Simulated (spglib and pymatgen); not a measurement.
```cif
data_Ho4O26Te10
_chemical_formula_sum 'Ho4 Te10 O26'
_space_group_name_H-M_alt 'P-1'
_space_group_IT_number 2
_space_group_name_Hall '-P 1'
_cell_length_a 6.93044
_cell_length_b 8.63283
_cell_length_c 10.55264
_cell_angle_alpha 88.812
_cell_angle_beta 86.854
_cell_angle_gamma 74.905
loop_
_space_group_symop_operation_xyz
  'x, y, z'
  '-x, -y, -z'
loop_
_atom_site_label
_atom_site_type_symbol
_atom_site_symmetry_multiplicity
_atom_site_Wyckoff_symbol
_atom_site_fract_x
_atom_site_fract_y
_atom_site_fract_z
_atom_site_occupancy
Ho1 Ho 2 i 0.00140 0.26130 0.76190 1
Ho2 Ho 2 i 0.55220 0.52820 0.17920 1
Te1 Te 2 i 0.70770 0.12140 0.02660 1
Te2 Te 2 i 0.84510 0.19590 0.36050 1
Te3 Te 2 i 0.27270 0.39560 0.48450 1
Te4 Te 2 i 0.12360 0.34970 0.10630 1
Te5 Te 2 i 0.56350 0.09780 0.69750 1
O1 O 2 i 0.06080 0.01540 0.69430 1
O2 O 2 i 0.67090 0.26020 0.22810 1
O3 O 2 i 0.06200 0.81880 0.03560 1
O4 O 2 i 0.87570 0.50870 0.10390 1
O5 O 2 i 0.45810 0.19500 0.52030 1
O6 O 2 i 0.04490 0.35080 0.56510 1
O7 O 2 i 0.34540 0.98060 0.12500 1
O8 O 2 i 0.32940 0.22480 0.77710 1
O9 O 2 i 0.53340 0.32790 0.00170 1
O10 O 2 i 0.23400 0.49700 0.18440 1
O11 O 2 i 0.31390 0.73450 0.28900 1
O12 O 2 i 0.33450 0.51370 0.61700 1
O13 O 2 i 0.06230 0.26960 0.27810 1
```

Problem. Compute the powder pattern for Ag Kα radiation (λ = 0.560885 Å).

Solution. Simulated powder pattern, Ag Kα, λ = 0.560885 Å (kinematic, ideal powder, no thermal factors, no anomalous dispersion; the 30 strongest lines at most, above 1 %, up to 2θ = 30°):

```json
[
 {"2θ (°)": "3.86", "I/Imax (%)": "18", "hkl": "(010)"},
 {"2θ (°)": "9.86", "I/Imax (%)": "83", "hkl": "(122)"},
 {"2θ (°)": "9.97", "I/Imax (%)": "88", "hkl": "(0 -1 3)"},
 {"2θ (°)": "10.04", "I/Imax (%)": "100", "hkl": "(2 1 -1)"},
 {"2θ (°)": "10.11", "I/Imax (%)": "81", "hkl": "(1 -2 0)"},
 {"2θ (°)": "11.14", "I/Imax (%)": "60", "hkl": "(202)"},
 {"2θ (°)": "11.66", "I/Imax (%)": "48", "hkl": "(-1 1 3)+(131)"},
 {"2θ (°)": "11.82", "I/Imax (%)": "43", "hkl": "(1 3 -1)"},
 {"2θ (°)": "15.95", "I/Imax (%)": "24", "hkl": "(115)"},
 {"2θ (°)": "16.16", "I/Imax (%)": "25", "hkl": "(331)"},
 {"2θ (°)": "16.35", "I/Imax (%)": "27", "hkl": "(-3 1 1)"},
 {"2θ (°)": "16.38", "I/Imax (%)": "22", "hkl": "(1 -3 3)+(2 4 -1)"},
 {"2θ (°)": "16.61", "I/Imax (%)": "22", "hkl": "(042)"},
 {"2θ (°)": "16.66", "I/Imax (%)": "23", "hkl": "(2 2 -4)"},
 {"2θ (°)": "18.50", "I/Imax (%)": "15", "hkl": "(324)"},
 {"2θ (°)": "18.65", "I/Imax (%)": "18", "hkl": "(2 -1 5)+(3 4 -1)"},
 {"2θ (°)": "18.78", "I/Imax (%)": "17", "hkl": "(411)"},
 {"2θ (°)": "18.91", "I/Imax (%)": "17", "hkl": "(3 -2 2)"},
 {"2θ (°)": "19.17", "I/Imax (%)": "11", "hkl": "(035)"},
 {"2θ (°)": "19.25", "I/Imax (%)": "14", "hkl": "(-1 0 6)"},
 {"2θ (°)": "19.42", "I/Imax (%)": "9.8", "hkl": "(251)+(401)"},
 {"2θ (°)": "19.46", "I/Imax (%)": "15", "hkl": "(-3 0 4)"},
 {"2θ (°)": "19.47", "I/Imax (%)": "10", "hkl": "(-2 3 3)"},
 {"2θ (°)": "19.53", "I/Imax (%)": "15", "hkl": "(3 4 -2)+(3 2 -4)"},
 {"2θ (°)": "19.58", "I/Imax (%)": "12", "hkl": "(1 4 -4)"},
 {"2θ (°)": "19.63", "I/Imax (%)": "9.3", "hkl": "(0 -5 1)"},
 {"2θ (°)": "19.79", "I/Imax (%)": "9.1", "hkl": "(244)"},
 {"2θ (°)": "20.01", "I/Imax (%)": "11", "hkl": "(0 -2 6)"},
 {"2θ (°)": "20.16", "I/Imax (%)": "15", "hkl": "(4 2 -2)"},
 {"2θ (°)": "20.29", "I/Imax (%)": "14", "hkl": "(2 -4 0)+(052)"}
]
```

Structure: Materials Project mp-5572, relaxed with DFT. Analysis: spglib and pymatgen, 0.01 Å.
